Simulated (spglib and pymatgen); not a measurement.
```
CELL_PARAMETERS angstrom
      2.52269     1.45648     4.69420
     -2.52269     1.45648     4.69420
      0.00000    -2.91295     4.69420
ATOMIC_POSITIONS crystal
  Zn 0.36837 0.36837 0.36837
  Zn 0.63163 0.63163 0.63163
  Ge 0.15635 0.15635 0.15635
  Ge 0.84365 0.84365 0.84365
  O  0.78582 0.04639 0.43907
  O  0.21418 0.95361 0.56093
  O  0.04639 0.43907 0.78582
  O  0.95361 0.56093 0.21418
  O  0.43907 0.78582 0.04639
  O  0.56093 0.21418 0.95361
```

Problem. Give it as an XYZ file.

Solution. 
```xyz
10
Lattice="2.5227 1.4565 4.6942 -2.5227 1.4565 4.6942 0.0000 -2.9130 4.6942" Properties=species:S:1:pos:R:3 pbc="T T T"
Zn     0.0000     0.0000     5.1876
Zn     0.0000     0.0000     8.8950
Ge     0.0000     0.0000     2.2018
Ge     0.0000     0.0000    11.8808
O      1.8654    -0.0669     5.9676
O     -1.8654     0.0669     8.1150
O     -0.9906    -1.5820     5.9676
O      0.9906     1.5820     8.1150
O     -0.8747     1.6489     5.9676
O      0.8747    -1.6489     8.1150
```

The structure is the DFT-relaxed one (GGA, GGA+U or r2SCAN) of Materials Project entry mp-8285. Worked out with spglib and pymatgen to 0.01 Å.
